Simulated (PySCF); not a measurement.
Gas-phase reaction: InF + 3 H → InH₃ + F

Method: PySCF energies plus ideal-gas RRHO corrections (1 bar). † marks an energy on the PBE0/def2-TZVP geometry and frequencies. MP2 and CCSD(T) freeze the core. Open shells (unrestricted): H (multiplicity 2), F (multiplicity 2, electronic degeneracy 6); the rest are closed-shell singlets. Spin-orbit splitting is ignored; it lowers the true energy and changes the entropy of F. In: scalar-relativistic def2 core potential, no spin-orbit coupling. InH₃: computed as isolated molecules; such fragments, hydroxides, amides, oligomers or adducts are transient or little studied in the gas. MP2 isn't extrapolated to the basis-set limit; its ΔH°(298 K) is -118.6 kJ in def2-SVP and -100.0 kJ in def2-TZVPP. CCSD(T) isn't extrapolated to the basis-set limit; its ΔH°(298 K) is -174.6 kJ in def2-SVP and -175.8 kJ in def2-TZVPP. The harmonic model lacks anharmonicity and excited electronic states, which grow with temperature; levels with a mode under 35 cm⁻¹ are left out.

| level | ΔE electronic, kJ | ΔH°(298 K), kJ | ΔS°(298 K), J/K | ΔG°(2000 K), kJ |
|---|---|---|---|---|
| CCSD(T)/def2-SVP† | -205 | -175 | -191 | 243 |
| M06-2X/def2-TZVP† | -172 | -142 | -191 | 275 |
| MP2/def2-TZVPP† | -130 | -100 | -191 | 318 |
| r2SCAN/def2-TZVP† | -186 | -156 | -191 | 261 |
| ωB97X-V/def2-TZVP† | -204 | -174 | -191 | 243 |
ΔH° is lowest at CCSD(T)/def2-SVP† and highest at MP2/def2-TZVPP†. No reference value is set beside these.
